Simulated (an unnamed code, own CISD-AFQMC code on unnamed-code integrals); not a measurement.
H4AlNSi, SMILES `N[Si][AlH2]` (excited triplet) (charge 0, multiplicity 3). This triplet is an excited state, 0.77 eV above the relaxed singlet at the level composite: frozen-core CCSD(T) with HF/cc-pVQZ and the correlation energy extrapolated as X^-3 from cc-pVTZ and cc-pVQZ, plus CCSDT(Q) minus CCSD(T) in cc-pVDZ // PBE0-D3(BJ)/def2-TZVP (unnamed code).

Z-matrix (Å, degrees):
```
Si
N 1 1.7098
H 2 1.0062 1 123.40
H 2 1.0078 3 112.79 1 179.67
Al 1 2.3770 2 123.69 3 -178.31
H 5 1.5815 1 115.60 2 -179.75
H 5 1.5892 6 126.02 1 -179.24
```
Charge 0, spin multiplicity 3.

Frozen-core energies in cc-pVDZ from the unnamed code at a geometry from PBE0-D3(BJ)/def2-TZVP; the HF reference has <S^2> = 2.02 and the T1 diagnostic is 0.024.

```
level                                                                             energy (Ha)  difference from CCSDT(Q) (mHa)
--------------------------------------------------------------------------------  -----------  ------------------------------
HF                                                                                 -587.58090                          357.03
MP2                                                                                -587.88329                           54.64
CCSD                                                                               -587.92584                           12.09
CCSD(T)                                                                            -587.93561                            2.33
CCSDT                                                                              -587.93710                            0.83
phaseless AFQMC, CISD trial (own CISD-AFQMC code on the unnamed code integrals; ±0.37 mHa)   -587.93768                            0.25
CCSDT(Q)                                                                           -587.93793                            0.00
```
